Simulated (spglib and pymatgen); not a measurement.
Total pair distribution g(r) of the ideal crystal, all pairs weighted alike, broadened by a Gaussian of σ = 0.08 Å:

| r (Å) | g(r) |
|---|---|
| 2.0 | 0.00 |
| 2.1 | 0.06 |
| 2.2 | 0.97 |
| 2.3 | 3.63 |
| 2.4 | 2.90 |
| 2.5 | 0.50 |
| 2.6 | 0.03 |
| 2.7 | 0.23 |
| 2.8 | 1.03 |
| 2.9 | 1.19 |
| 3.0 | 2.25 |
| 3.1 | 4.03 |
| 3.2 | 1.70 |
| 3.3 | 0.16 |
| 3.4 | 0.07 |
| 3.5 | 0.35 |
| 3.6 | 0.63 |
| 3.7 | 0.78 |
| 3.8 | 0.38 |
| 3.9 | 0.55 |
| 4.0 | 2.13 |
| 4.1 | 2.14 |
| 4.2 | 0.53 |
| 4.3 | 0.03 |
| 4.4 | 0.01 |
| 4.5 | 0.31 |
| 4.6 | 1.75 |
| 4.7 | 2.18 |
| 4.8 | 0.65 |
| 4.9 | 0.14 |
| 5.0 | 0.82 |
| 5.1 | 1.50 |
| 5.2 | 0.64 |
| 5.3 | 0.53 |
| 5.4 | 1.10 |
| 5.5 | 1.76 |
| 5.6 | 1.69 |
| 5.7 | 1.98 |
| 5.8 | 1.25 |
| 5.9 | 0.32 |
| 6.0 | 0.20 |

Question: Pick the candidate that matches the pair distribution.
(A) Ho(PRu)2, I4/mmm (No. 139), a = b = 4.0309 Å, c = 9.4731 Å, α = β = γ = 90.00°
(B) Si4P4Ru, P1 (No. 1), a = 4.9492 Å, b = 5.6461 Å, c = 6.1759 Å, α = 85.54°, β = 68.27°, γ = 70.68°
(C) PRuS, P2₁/c (No. 14), a = 5.7440 Å, b = 5.7721 Å, c = 5.8111 Å, α = γ = 90.00°, β = 110.60°
(D) HoRu3C, Pm-3m (No. 221), a = b = c = 4.1281 Å, α = β = γ = 90.00°

Answer: A, Ho(PRu)2, I4/mmm (No. 139), a = b = 4.0309 Å, c = 9.4731 Å, α = β = γ = 90.00°

Other candidates: PRuS, DFT-relaxed, Materials Project mp-1095584; Si4P4Ru, DFT-relaxed, Materials Project mp-14983; HoRu3C, DFT-relaxed, Materials Project mp-1206820.

Structure: Materials Project mp-567458, relaxed with DFT. Worked out with spglib and pymatgen to 0.01 Å.
